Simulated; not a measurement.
# In2O3 (R-3c): the dielectric response by several routes

Wanted: ε∞ of In2O3 (R-3c) from perturbation theory, a sum over states and the RPA step of G0W0, with cost.

Calculated with an electronic-structure code; linear response on LDA, plane waves, PAW.

## (1) The starting structure

It takes space group R-3c (No. 167, trigonal). The conventional cell has a = 5.487 Å, b = 5.487 Å, c = 14.510 Å, α = 90.00°, β = 90.00°, γ = 120.00°. Nearest to In lie 6 O at 2.12 to 2.26 Å. Nearest to O lie 4 In at 2.12 to 2.26 Å. Farther neighbours and most contacts between anions are not listed.

The cell and positions come from the Crystallography Open Database and are kept as given unless a step says otherwise. This is not the form that In2O3 usually takes at ambient conditions. The default PAW set here is soft_2. Its files were made with PBE.

## (2) Response to a homogeneous field

ε∞ sets how strongly the crystal screens. Perturbation theory gives it with local fields and without a sum over empty bands.

This step: dielectric response by perturbation theory, LDA, plane waves, PAW.

Contents of input.yaml:

```yaml
crystal:
  lattice:
    - [2.7435, 1.5839604635, 4.8366666667]
    - [-2.7435, 1.5839604635, 4.8366666667]
    - [0.0, -3.167920927, 4.8366666667]
  atoms:
    - { symbol: In, position: [0.35731, 0.35731, 0.35731] }
    - { symbol: In, position: [0.14269, 0.14269, 0.14269] }
    - { symbol: In, position: [0.64269, 0.64269, 0.64269] }
    - { symbol: In, position: [0.85731, 0.85731, 0.85731] }
    - { symbol: O, position: [0.548, 0.952, 0.25] }
    - { symbol: O, position: [0.25, 0.548, 0.952] }
    - { symbol: O, position: [0.952, 0.25, 0.548] }
    - { symbol: O, position: [0.452, 0.048, 0.75] }
    - { symbol: O, position: [0.75, 0.452, 0.048] }
    - { symbol: O, position: [0.048, 0.75, 0.452] }
kpoints:
  mp_grid: { grid: [6, 6, 6] }
hamiltonian:
  xc: lda
scf:
  occupations: { method: fixed }
dielectric: {}
```

Started as:

```bash
dft run input.yaml --threads 3 --pin off --max-ram 64512MiB --backend cuda --events-out ev --progress --plain --runs-dir out --devices 1 --max-vram 24GiB  # rebuilt from the run's record
```

Numbers of over 12 decimals in the logs are rounded to 6 here.

What it wrote:

```text
GPUs: using 1 of 1 available (devices: 1).
Engine: dft, x86_64-unknown-linux-gnu
Pseudopotentials: kind: paw
Pseudopotential: In, paw, valence charge 13, recommended cutoff 420 eV (normal), In.paw
Pseudopotential: O, paw, valence charge 6, recommended cutoff 420 eV (normal), O.paw
Functional definition: SPW92
  exchange = slater_x
  correlation = pw_c
device memory: the entry about to start is reckoned to put 6.3 GiB on a device that reports 63.4 GiB free (of which the cap on the GPU budget leaves the run 24.0 GiB)
GPU FFT provider: cuFFT
GPU libraries: cuBLAS 13.8.2, cuFFT 12.4.0, cuSOLVER 12.3.4
Crystal: 10 atoms, lattice volume = 126.109 Å³
Basis set: ecut = 420 eV, 2453 PW (Γ), exchange–correlation on 80×80×80 points (8 copies of the dense FFT grid, shifted against one another)
Bands: 54, of which v1, the nominal top of the filled ones, is band 44 counted from 1 (43 counted from 0)
Symmetry: 12 space group operations
k-points: 68 of 216 (irreducible under 2 space group operations, time reversal used)
Non-local potential: In, projectors of the file, l = 0: 2, l = 1: 2, l = 2: 2, l = 3: 2
Non-local potential: O, projectors of the file, l = 0: 2, l = 1: 2, l = 2: 1
PAW form: soft (Blöchl's): semilocal exchange-correlation on the pseudo side does not see the compensation charge
PAW frozen core: In, regenerated for the run's functional, and the local potential with it (the file was generated under x = pbe(κ = 0.804, μ = 0.219515), c = pbe(β = 0.066725))
PAW frozen core: O, regenerated for the run's functional, and the local potential with it (the file was generated under x = pbe(κ = 0.804, μ = 0.219515), c = pbe(β = 0.066725))
PAW one-centre angular grid: In, 590 points (default); XC on 64 Gauss nodes
PAW one-centre angular grid: O, 110 points (default); XC on 64 Gauss nodes
Initial density: superposition of atomic densities (neutral atoms: chi_scale 0, normalization atom), corrected by the library's trained network
Initial wavefunctions: pseudopotential atomic-orbital guess
GPU buffer pool allocated for 64000 grid points (all kernels)
GPU transforms: local potential and band sums: pruned to the plane-wave sphere, on 40×40×40
Functional: x = slater, c = lda
SCF iter   1: F=—  HF=-25161.461383 eV  |F-HF|=—  |Δ(HF+E_count)|=         —  Δρ=1.99e-2  dr2=4.23e-1  ethr=1.77e-3  ⟨swp⟩=4.7  Hψ=13271  notcnv=0  defer=533
preconditioner: auto → Resta (q_TF=auto, 2.569 Å⁻¹)  ε∞=4.7  [insulator: Δε(μ)=0.990 eV  Ē_g=16.049 eV  n_scr=32 (ndim 8)  ℏωp=31.0 eV  f_vac=0.019  ε∞_Penn≈4.7]
SCF iter   2: F=—  HF=-25161.344337 eV  |F-HF|=—  |Δ(HF+E_count)|=   1.17e-1  Δρ=5.37e-3  dr2=1.58e-2  ethr=4.81e-4  ⟨swp⟩=2.2  Hψ=5607  notcnv=0  defer=537
SCF iter   3: F=—  HF=-25161.339067 eV  |F-HF|=—  |Δ(HF+E_count)|=   5.27e-3  Δρ=2.14e-3  dr2=3.65e-3  ethr=1.79e-5  ⟨swp⟩=2.0  Hψ=5972  notcnv=0  defer=544
SCF iter   4: F=—  HF=-25161.337961 eV  |F-HF|=—  |Δ(HF+E_count)|=   1.11e-3  Δρ=4.62e-4  dr2=1.83e-4  ethr=4.15e-6  ⟨swp⟩=3.0  Hψ=6114  notcnv=0  defer=544
SCF iter   5: F=—  HF=-25161.337666 eV  |F-HF|=—  |Δ(HF+E_count)|=   2.95e-4  Δρ=7.69e-5  dr2=7.16e-6  ethr=2.08e-7  ⟨swp⟩=1.0  Hψ=3265  notcnv=0  defer=410
SCF iter   6: F=—  HF=-25161.337889 eV  |F-HF|=—  |Δ(HF+E_count)|=   2.22e-4  Δρ=1.37e-5  dr2=3.03e-7  ethr=8.14e-9  ⟨swp⟩=2.6  Hψ=5588  notcnv=0  defer=408
SCF iter   7: F=—  HF=-25161.337889 eV  |F-HF|=—  |Δ(HF+E_count)|=   9.70e-9  Δρ=2.29e-6  dr2=7.19e-9  ethr=3.44e-10  ⟨swp⟩=2.0  Hψ=5496  notcnv=0  defer=408
SCF iter   8: F=—  HF=-25161.337889 eV  |F-HF|=—  |Δ(HF+E_count)|=  4.00e-11  Δρ=4.75e-7  dr2=2.80e-10  ethr=8.17e-12  ⟨swp⟩=2.9  Hψ=6087  notcnv=0  defer=408
SCF iter   9: F=-25161.337889 eV  HF=-25161.337889 eV  |F-HF|=0.00e0  |Δ(HF+E_count)|=  8.00e-11  Δρ=1.00e-7  dr2=8.87e-12  ethr=1.00e-12  ⟨swp⟩=9.3  Hψ=13506  notcnv=0
SCF 1 converged in 9 iterations: F = -25161.337889 eV  dr2 = 8.87e-12
  greatest PAW one-centre occupation: 0.991 electrons in one spin orbital (limit 2), on the In atom at site 2 (counted from 0), in its partial waves of l = 2
the response reads at least the filled bands of the reference SCF and the lowest empty band at each k-point, and that SCF's band table does not vouch for those bands. The notice of the band table in this run's record says why
device memory: the entry about to start is reckoned to put 0.9 GiB on a device that reports 63.1 GiB free (of which the cap on the GPU budget leaves the run 23.9 GiB)
NSCF: frozen V_eff on 1 k-points
device memory: the entry about to start is reckoned to put 0.9 GiB on a device that reports 63.1 GiB free (of which the cap on the GPU budget leaves the run 23.9 GiB)
NSCF: frozen V_eff on 1 k-points
device memory: the entry about to start is reckoned to put 0.9 GiB on a device that reports 63.1 GiB free (of which the cap on the GPU budget leaves the run 23.9 GiB)
NSCF: frozen V_eff on 1 k-points
device memory: the entry about to start is reckoned to put 0.9 GiB on a device that reports 63.1 GiB free (of which the cap on the GPU budget leaves the run 23.9 GiB)
NSCF: frozen V_eff on 1 k-points
device memory: the entry about to start is reckoned to put 0.9 GiB on a device that reports 63.1 GiB free (of which the cap on the GPU budget leaves the run 23.9 GiB)
NSCF: frozen V_eff on 1 k-points
device memory: the entry about to start is reckoned to put 0.1 GiB (of the 0.3 GiB reckoned in all, the device holds 0.3 GiB already) on a device that reports 63.1 GiB free (of which the cap on the GPU budget leaves the run 23.9 GiB)
device memory: the entry about to start is reckoned to put 2.6 GiB (of the 2.9 GiB reckoned in all, the device holds 0.3 GiB already) on a device that reports 63.1 GiB free (of which the cap on the GPU budget leaves the run 23.9 GiB)
DFPT response loops at Γ: preconditioner auto → Resta (q_TF=auto, 2.569 Å⁻¹)  ε∞=7.1 (no band partly filled); β = 1.00, the filter's whole step (`scf.mixing.beta` (0.50) is not read by the response loops at its default; to damp them type it under 1.00, their step now; it binds the ground state too); Broyden in place of MSR1
── the response to a field inside a basis, on 8×8×8 k-points: an SCF that follows is theirs, and a resumed run solves both again ──
device memory: the entry about to start is reckoned to put 0.6 GiB on a device that reports 71.5 GiB free (of which the cap on the GPU budget leaves the run 23.8 GiB)
GPU FFT provider: cuFFT
GPU libraries: cuBLAS 13.8.2, cuFFT 12.4.0, cuSOLVER 12.3.4
Bands: 45, of which v1, the nominal top of the filled ones, is band 44 counted from 1 (43 counted from 0)
k-points: 60 of 512
Initial density: handed on by an earlier stage of this run
Initial wavefunctions: pseudopotential atomic-orbital guess (no wavefunctions were taken with the density)
GPU buffer pool allocated for 64000 grid points (all kernels)
GPU transforms: band sums: pruned to the plane-wave sphere, on 40×40×40
Eigensolver: Dense (60 Hₖ)
SCF iter   1: F=—  HF=-25160.957342 eV  |F-HF|=—  |Δ(HF+E_count)|=         —  Δρ=6.60e-4  dr2=1.69e-4  ethr=1.00e-1
preconditioner: auto → Resta (q_TF=auto, 2.569 Å⁻¹)  ε∞=7.0  [insulator: Δε(μ)=1.326 eV  Ē_g=12.630 eV  n_scr=32 (ndim 8)  ℏωp=31.0 eV  f_vac=0.016  ε∞_Penn≈7.0]
SCF iter   2: F=—  HF=-25160.957369 eV  |F-HF|=—  |Δ(HF+E_count)|=   2.72e-5  Δρ=3.36e-4  dr2=4.94e-5  ethr=1.92e-7
SCF iter   3: F=—  HF=-25160.957385 eV  |F-HF|=—  |Δ(HF+E_count)|=   1.60e-5  Δρ=1.23e-4  dr2=9.39e-6  ethr=5.62e-8
SCF iter   4: F=—  HF=-25160.957384 eV  |F-HF|=—  |Δ(HF+E_count)|=   8.21e-7  Δρ=1.96e-5  dr2=5.04e-7  ethr=1.07e-8
SCF iter   5: F=-25160.957384 eV  HF=-25160.957384 eV  |F-HF|=1.16e-8  |Δ(HF+E_count)|=   6.14e-8  Δρ=4.13e-6  dr2=3.98e-8  ethr=5.73e-10
SCF 1 converged in 5 iterations: F = -25160.957384 eV  dr2 = 3.98e-8
  greatest PAW one-centre occupation: 0.990 electrons in one spin orbital (limit 2), on the In atom at site 0 (counted from 0), in its partial waves of l = 2
device memory: the entry about to start is reckoned to put 0.1 GiB (of the 0.3 GiB reckoned in all, the device holds 0.2 GiB already) on a device that reports 66.9 GiB free (of which the cap on the GPU budget leaves the run 23.7 GiB)
device memory: the entry about to start is reckoned to put 3.2 GiB on a device that reports 67.0 GiB free (of which the cap on the GPU budget leaves the run 23.7 GiB)
DFPT response loops at Γ: preconditioner auto → Resta (q_TF=auto, 2.569 Å⁻¹)  ε∞=6.7 (no band partly filled); β = 1.00, the filter's whole step (`scf.mixing.beta` (0.50) is not read by the response loops at its default; to damp them type it under 1.00, their step now; it binds the ground state too); Broyden in place of MSR1
SCF converged after 9 iterations
Free energy (F): -25161.337889 eV
Harris-Foulkes:  -25161.337889 eV  (|F-HF|=0.00e0)
Internal energy: -25161.337889 eV  (E = F + TS)
E sigma→0 (E₀):  -25161.337889 eV
Fermi energy:    8.589448 eV
--- Per-component energies (eV) ---
  E_band       = 10.453448
  E_kinetic    = 2029.142854
  E_local      = -5865.962934  (includes V_loc(G=0)·N_el)
  E_nonlocal   = 1796.939991
  E_hartree    = 2238.383109
  E_xc         = -1282.306318
  E_vxc        = -956.611176  (∫ρ·V_xc dr)
  E_paw        = -16968.159686  (= ΣΔE_a)
  E_vpaw       = -1469.836356  (= ΣTr[D̂ρ^β])
  E_aug_tail   = 0.014790  (compensation charges beyond the density's cutoff)
  E_ewald      = -7111.109369
  E_core_change = 1.719675  (= ΣΔE_core)
  E_smearing   = -0.000000  (= −TS)
  E_closure    = -0.000000  (closes the sum)
  Σ components = -25161.337889   (vs F -25161.337889, Δ=0.00e0)
--- Band table (eV; the first three rows and the last of 68) ---
  k-point 0: bands = [... 40 lower, 8.3112, 8.3112, 8.5426, 8.5426, 9.7668, 13.9975, 14.6635, 15.7473, ... 6 higher]
  k-point 1: bands = [... 40 lower, 8.3161, 8.3811, 8.3841, 8.5329, 10.6584, 14.3118, 14.5266, 15.4689, ... 6 higher]
  k-point 2: bands = [... 40 lower, 7.9626, 8.0463, 8.4486, 8.5894, 12.0790, 14.3026, 14.4762, 14.7629, ... 6 higher]
  k-point 67: bands = [... 40 lower, 8.3939, 8.3939, 8.3939, 8.3939, 12.8987, 12.8987, 15.5981, 15.5981, ... 6 higher]
--- Dielectric response (ions clamped): 3 representative field directions + reference, inside a basis on a mesh of 512 k-points (Σ response iterations 15) ---
  ε∞ (high-frequency dielectric tensor):
        5.167204     0.000000     0.000000
       -0.000000     5.167204    -0.000000
        0.000000    -0.000000     4.941290
  Born effective charges Z* (e; rows j = field, columns β = displacement):
    site 0:
         3.38654   -0.03114    0.00000
         0.03114    3.38654   -0.00000
         0.00000    0.00000    3.26927
    site 1:
         3.38654    0.03114    0.00000
        -0.03114    3.38654   -0.00000
         0.00000    0.00000    3.26927
    site 2:
         3.38654   -0.03114    0.00000
         0.03114    3.38654   -0.00000
         0.00000    0.00000    3.26927
    site 3:
         3.38654    0.03114    0.00000
        -0.03114    3.38654   -0.00000
         0.00000   -0.00000    3.26927
    site 4:
        -2.37508   -0.00000   -0.00000
         0.00000   -2.14031    0.41819
        -0.00000    0.56094   -2.17951
    site 5:
        -2.19900    0.10166   -0.36216
         0.10166   -2.31639   -0.20909
        -0.48579   -0.28047   -2.17951
    site 6:
        -2.19900   -0.10166    0.36216
        -0.10166   -2.31639   -0.20909
         0.48579   -0.28047   -2.17951
    site 7:
        -2.37508   -0.00000   -0.00000
         0.00000   -2.14031    0.41819
        -0.00000    0.56094   -2.17951
    site 8:
        -2.19900    0.10166   -0.36216
         0.10166   -2.31639   -0.20909
        -0.48579   -0.28047   -2.17951
    site 9:
        -2.19900   -0.10166    0.36216
        -0.10166   -2.31639   -0.20909
         0.48579   -0.28047   -2.17951
  Z* charge neutrality: 2.593e-2 e pre-enforcement
  solved inside a basis spanned on kpoints, on 8×8×8 k-points, its susceptibility summed on 10×10×10: ε∞ is read to err by 3.4e-2, Z* by 2.5e-2 e (field_mesh: kpoints solves on kpoints); Z* is corrected for what the basis lacks
```

Run time: 61 s. Hardware: 1 × NVIDIA H100 80GB HBM3 (shared by 3 runs) with 3 threads of AMD EPYC 7R13 (Zen 3), shared host; peak memory 2.8 GiB; 2 min of CPU time.

Numbers from this step:

| Quantity | Value |
| --- | --- |
| stated error of ε∞ | 0.034 |

One over ε∞ averages 0.20, somewhat under the quarter of exact exchange in PBE0.

High-frequency dielectric tensor:

```
5.17 0.00 0.00
0.00 5.17 0.00
0.00 0.00 4.94
```

Born effective charge (e), principal values of the symmetric part by kind of site:

```
atom  atoms with these values    low  middle   high   mean
 In1                        4   3.27    3.39   3.39   3.35
  O5                        6  -2.65   -2.38  -1.67  -2.23
```

In full for In1:

```
 3.39 -0.03  0.00
 0.03  3.39  0.00
 0.00  0.00  3.27
```

## (3) Independent-particle spectrum

The independent-particle spectrum shows where the oscillator strength lies, before excitons and local fields.

This step: independent-particle optics on LDA, plane waves, PAW.

input.yaml, as its differences from that of step 2:

```diff
@@ -22,2 +22,4 @@
   occupations: { method: fixed }
-dielectric: {}
+  n_extra_bands: 86
+output:
+  optics: { e_range: [0, 25], de: 0.1, sigma: 0.2 }
```

What it wrote:

```text
[...]
GPUs: using 1 of 1 available (devices: 1).
[...]
GPU FFT provider: cuFFT
GPU libraries: cuBLAS 13.8.2, cuFFT 12.4.0, cuSOLVER 12.3.4
Crystal: 10 atoms, lattice volume = 126.109 Å³
Basis set: ecut = 420 eV, 2453 PW (Γ)
Bands: 130, of which v1, the nominal top of the filled ones, is band 44 counted from 1 (43 counted from 0)
Symmetry: 12 space group operations
[...]
k-points: 32 of 216
[...]
GPU buffer pool allocated for 64000 grid points (all kernels)
[...]
SCF iter   1: F=—  HF=-25161.461404 eV  |F-HF|=—  |Δ(HF+E_count)|=         —  Δρ=1.99e-2  dr2=4.24e-1  ethr=1.77e-3  ⟨swp⟩=4.9  Hψ=14627  notcnv=0  defer=2662
[...]
SCF iter   9: F=-25161.337886 eV  HF=-25161.337886 eV  |F-HF|=3.64e-12  |Δ(HF+E_count)|=  5.46e-11  Δρ=3.40e-8  dr2=1.21e-12  ethr=1.00e-12  ⟨swp⟩=13.6  Hψ=32946  notcnv=0
SCF 1 converged in 9 iterations: F = -25161.337886 eV  dr2 = 1.21e-12
[...]
Optics k sum: 0 of 32 k-points
Optics k sum: 2 of 32 k-points
[...]
Optics k sum: 32 of 32 k-points
[...]
SCF converged after 9 iterations
Free energy (F): -25161.337886 eV
[...]
Internal energy: -25161.337886 eV  (E = F + TS)
E sigma→0 (E₀):  -25161.337886 eV
Fermi energy:    8.589448 eV
[...]
--- Band table (eV; the first three rows and the last of 32) ---
  k-point 0: bands = [... 40 lower, 8.3112, 8.3112, 8.5426, 8.5426, 9.7668, 13.9975, 14.6635, 15.7473, ... 82 higher]
  k-point 1: bands = [... 40 lower, 8.3161, 8.3811, 8.3841, 8.5329, 10.6584, 14.3118, 14.5266, 15.4689, ... 82 higher]
  k-point 2: bands = [... 40 lower, 7.9626, 8.0463, 8.4486, 8.5894, 12.0790, 14.3026, 14.4762, 14.7629, ... 82 higher]
  k-point 31: bands = [... 40 lower, 8.3939, 8.3939, 8.3939, 8.3939, 12.8987, 12.8987, 15.5981, 15.5981, ... 82 higher]
```

Elapsed: 46 s, on 1 × NVIDIA H100 80GB HBM3 (shared by 3 runs) with 3 threads; peak memory 2.4 GiB.

This step gave:

```yaml
eps_infinity_without_local_fields_xx_yy_zz: 5.307, 5.307, 5.095
electrons_in_the_f_sum_xx_yy_zz: 64.59, 64.59, 64.80
bands_in_the_explicit_sum_the_static_value_is_completed_to_all_bands: 130
```

The sum gives ε∞ = 5.31 and 5.10 without local fields.

[end of part 1 of 2]

[Paths, hosts, dates, memory and timing lines, banners, echoed tables and standing remarks are left out of the program output.]

[Logs are printed without paths, hosts, clocks, repeated set-up lines and the standing remarks that a program may print on its own settings, such as how far it seeks lower states.]

[Runs of the session that timed out or met a known fault of the program may be left out.]

[Cells called generated may have been cut or substituted from an entry of the Crystallography Open Database or the Materials Project.]

[Hosts, paths, dates, database ids (printed as entryN), source tags and the programs' standing remarks are cut or masked in the printed files.]
